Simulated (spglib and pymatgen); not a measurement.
**Bi₂MoO₆: a form to analyse**

Space group Cmce (No. 64); a = 5.4466 Å, b = 16.8993 Å, c = 5.4640 Å, α = β = γ = 90.00°

```json
[
 {"atom": "Bi", "site": "8f", "symmetry": "m..", "x": "0.0000", "y": "0.1734", "z": "0.4753"},
 {"atom": "Mo", "site": "4a", "symmetry": "2/m..", "x": "0.0000", "y": "0.0000", "z": "0.0000"},
 {"atom": "O", "site": "8f", "symmetry": "m..", "x": "0.0000", "y": "0.1097", "z": "0.0809"},
 {"atom": "O", "site": "8e", "symmetry": ".2.", "x": "0.2500", "y": "0.2511", "z": "0.2500"},
 {"atom": "O", "site": "8e", "symmetry": ".2.", "x": "0.2500", "y": "0.4798", "z": "0.2500"}
]
```

Which reflections appear in the electron diffraction pattern down [100]?

one of each Friedel pair, out to 0.51 1/Å (kinematic intensities, thin crystal, no double diffraction; above 0.5 % of the strongest):

```tsv
hkl	g (1/Å)	d (Å)	I (%)
020	0.118	8.450	4.4
021	0.218	4.588	3.2
0 2 -1	0.218	4.588	3.2
040	0.237	4.225	3.4
041	0.299	3.342	3.4
0 4 -1	0.299	3.342	3.4
060	0.355	2.817	100
002	0.366	2.732	75
022	0.385	2.600	2.0
0 2 -2	0.385	2.600	2.0
061	0.399	2.504	1.9
0 6 -1	0.399	2.504	1.9
042	0.436	2.294	10
0 4 -2	0.436	2.294	10
081	0.508	1.970	0.6
0 8 -1	0.508	1.970	0.6
```

Structure: Materials Project mp-555658, relaxed with DFT. Worked out with spglib and pymatgen to 0.01 Å.
